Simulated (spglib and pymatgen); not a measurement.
**ZnH₂SO₅ structure problem**

Here is the system:

```
ZnH2SO5
1.0
    3.45122    -3.88853     0.00000
    3.45122     3.88853     0.00000
   -3.26162     0.00000     6.88899
Zn H S O
2 4 2 10
Direct
  0.00000   0.50000   0.50000
  0.50000   0.00000   0.00000
  0.37054   0.45404   0.79596
  0.62946   0.54596   0.20404
  0.54596   0.62946   0.70404
  0.45404   0.37054   0.29596
  0.90559   0.09441   0.75000
  0.09441   0.90559   0.25000
  0.77360   0.18236   0.89908
  0.22640   0.81764   0.10092
  0.81764   0.22640   0.60092
  0.18236   0.77360   0.39908
  0.82197   0.78753   0.65838
  0.17803   0.21247   0.34162
  0.21247   0.17803   0.84162
  0.78753   0.82197   0.15838
  0.38420   0.61580   0.75000
  0.61580   0.38420   0.25000
```

Q: What is the symmetry of this crystal? Give space group, standard cell and sites.

A: Monoclinic, point group 2/m, Pearson symbol mS36; the primitive cell holds 18 atoms. Sites, in one of the equivalent choices of origin:

Space group C2/c (No. 15); a = 6.902 Å, b = 7.777 Å, c = 7.622 Å, α = 90.00°, β = 115.34°, γ = 90.00°

```json
[
 {"atom": "Zn", "site": "4d", "symmetry": "-1", "x": "0.2500", "y": "0.2500", "z": "0.5000"},
 {"atom": "H", "site": "8f", "symmetry": "1", "x": "0.0877", "y": "0.4583", "z": "0.2040"},
 {"atom": "S", "site": "4e", "symmetry": "2", "x": "0.0000", "y": "0.0944", "z": "0.7500"},
 {"atom": "O", "site": "8f", "symmetry": "1", "x": "0.0220", "y": "0.2044", "z": "0.6009"},
 {"atom": "O", "site": "8f", "symmetry": "1", "x": "0.1953", "y": "0.0172", "z": "0.3416"},
 {"atom": "O", "site": "4e", "symmetry": "2", "x": "0.0000", "y": "0.3842", "z": "0.2500"}
]
```

Structure: Materials Project mp-643066, relaxed with DFT. Worked out with spglib and pymatgen to 0.01 Å.
